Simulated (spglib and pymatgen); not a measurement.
Y(AlCu)$_{6}$: orthorhombic, a = 4.9847 Å, b = 8.5449 Å, c = 8.6838 Å, α = 90.00°, β = 90.00°, γ = 90.00°.

### Question
Give the spacings of the planes (3 1 -1) and (0 -1 2) and the angle between them.

### Answer
d(3 1 -1) = 1.603 Å, d(0 -1 2) = 3.871 Å, angle between normals 104.5°; both lie in the zone [1 -6 -3].

### Question
Give the spacings of the planes (3 -2 0) and (1 -1 2) and the angle between them.

### Answer
d(3 -2 0) = 1.549 Å, d(1 -1 2) = 3.057 Å, angle between normals 45.5°; both lie in the zone [-4 -6 -1].

### Question
Give the spacings of the planes (2 -1 -1) and (3 -2 -1) and the angle between them.

### Answer
d(2 -1 -1) = 2.307 Å, d(3 -2 -1) = 1.525 Å, angle between normals 7.2°; both lie in the zone [-1 -1 -1].

The structure is the DFT-relaxed one (GGA, GGA+U or r2SCAN) of Materials Project entry mp-1216210. (spglib and pymatgen; tolerance 0.01 Å.)
